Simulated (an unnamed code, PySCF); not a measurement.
Process, species as SMILES: [CH3][Ge]([CH3])([CH3])[I] -> [CH3] (CH3) + [CH3][Ge]([CH3])[I] (the C-Ge bond at the site shown breaks; other sites are not compared here)
Each molecule is optimised on its own at B3LYP-D3(BJ)/def2-TZVP (unnamed code). Frequencies are from the unnamed code or PySCF.

Wanted: bond dissociation energy (enthalpy at 298 K, with B3LYP-D3(BJ) rigid-rotor harmonic-oscillator terms), in kcal/mol. Correlated levels leave the core frozen unless marked. Open shells are spin-unrestricted. Spin-orbit coupling is left out. The frozen core is the preceding noble-gas configuration, with the filled d and f shells of earlier blocks. In def2 rows, elements after Kr have scalar-relativistic effective core potentials. STO-3G rows are all-electron and non-relativistic. CBS marks a two-point X^-3 extrapolation of the correlation energy; Hartree-Fock from the larger set.

| level | program | bond dissociation energy (kcal/mol) |
|---|---|---|
| PBE0/STO-3G | unnamed code | 112.4 |
| PBE0/def2-TZVPD | unnamed code | 75.4 |
| B2PLYP/def2-TZVPD | unnamed code | 75.0 |
| SCS-MP2/def2-SVP | unnamed code | 77.9 |
| SCS-MP2/def2-QZVPP | unnamed code | 81.7 |
| CCSD(T)/def2-TZVPP | unnamed code | 78.5 |
| CCSD(T)/CBS(def2-TZVPP,def2-QZVPP) | unnamed code | 80.0 |
